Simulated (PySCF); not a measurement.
Gas-phase reaction: (H2SiO)3 + 4 FO + H2O = 2 SiF2(OH)2 + Si(OH)4

Method: PySCF energies plus ideal-gas RRHO corrections (1 bar). † marks an energy on the PBE0/def2-TZVP geometry and frequencies; other levels use their own. Open shells (unrestricted): FO (multiplicity 2); the rest are closed-shell singlets. Spin-orbit splitting is ignored; it lowers the true energy and changes the entropy of FO. (H2SiO)3, SiF2(OH)2: computed as isolated molecules; such fragments, hydroxides, amides, oligomers or adducts are transient or little studied in the gas.

r2SCAN/def2-TZVP† gives ΔH°(298 K) = -3162 kJ.

Q: What do PBE/def2-SVP, PBE/def2-TZVP†, ωB97M-V/def2-TZVP† give?

A: PBE/def2-SVP: -2927 kJ; PBE/def2-TZVP†: -3042 kJ; ωB97M-V/def2-TZVP†: -3212 kJ. For scale, ΔH°(298 K) is -3162 kJ at this level, -3212 kJ at ωB97M-V/def2-TZVP†, and runs from -3480 to -2861 kJ over the 18 levels computed.
